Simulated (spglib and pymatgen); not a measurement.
Simulated powder pattern, Cu Kα1, λ = 1.54056 Å (kinematic, ideal powder, no thermal factors, no anomalous dispersion; the 14 strongest lines at most, above 1 %, up to 2θ = 90°):

```json
[
 {"2θ (°)": "31.11", "I/Imax (%)": "29"},
 {"2θ (°)": "33.05", "I/Imax (%)": "100"},
 {"2θ (°)": "35.29", "I/Imax (%)": "86"},
 {"2θ (°)": "44.58", "I/Imax (%)": "57"},
 {"2θ (°)": "45.87", "I/Imax (%)": "9.7"},
 {"2θ (°)": "47.28", "I/Imax (%)": "34"},
 {"2θ (°)": "56.60", "I/Imax (%)": "42"},
 {"2θ (°)": "60.23", "I/Imax (%)": "19"},
 {"2θ (°)": "64.88", "I/Imax (%)": "18"},
 {"2θ (°)": "67.00", "I/Imax (%)": "24"},
 {"2θ (°)": "68.85", "I/Imax (%)": "7.3"},
 {"2θ (°)": "74.77", "I/Imax (%)": "9.1"},
 {"2θ (°)": "76.07", "I/Imax (%)": "17"},
 {"2θ (°)": "85.81", "I/Imax (%)": "16"}
]
```

Task: To which candidate does the pattern belong?
A) Mn4CoNi3Ge4, Pm (No. 6), a = 5.9538 Å, b = 3.6902 Å, c = 7.0969 Å, α = γ = 90.00°, β = 90.22°
B) Mn2Co2SiGe, Pmc2₁ (No. 26), a = 3.7134 Å, b = 6.9595 Å, c = 5.7709 Å, α = β = γ = 90.00°
C) PrMnCoGe2, I-4m2 (No. 119), a = b = 4.0782 Å, c = 10.5742 Å, α = β = γ = 90.00°
D) Pr2Mn3CoGe4, P-4m2 (No. 115), a = b = 4.0618 Å, c = 10.8997 Å, α = β = γ = 90.00°

Result: D, Pr2Mn3CoGe4, P-4m2 (No. 115), a = b = 4.0618 Å, c = 10.8997 Å, α = β = γ = 90.00°

Other candidates: Mn4CoNi3Ge4, DFT-relaxed, Materials Project mp-1222036; PrMnCoGe2, DFT-relaxed, Materials Project mp-1219804; Mn2Co2SiGe, DFT-relaxed, Materials Project mp-1222109.

Coordinates from mp-1220027 of the Materials Project (computed, not measured). (spglib and pymatgen; tolerance 0.01 Å.)
